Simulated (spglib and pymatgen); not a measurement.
Space group F-43m (No. 216); a = b = c = 7.065 Å, α = β = γ = 90.00°

```
atom  site  symmetry       x       y       z
----  ----  --------  ------  ------  ------
Zr      4c      -43m  0.2500  0.2500  0.2500
Sc      4a      -43m  0.0000  0.0000  0.0000
Fe     16e       .3m  0.6253  0.6253  0.6253
```

Do the factor-group analysis of the Γ-point phonons.

Point group -43m, 6 atoms in the primitive cell, 18 modes. Γ = A1 + E + T1 + 4T2. Acoustic: T2. IR active: 3T2. Raman active: A1 + E + 3T2. Silent: T1. (Labels as in phonopy's character tables, standard setting.)

Coordinates from mp-1215207 of the Materials Project (computed, not measured). Worked out with spglib and pymatgen to 0.01 Å.
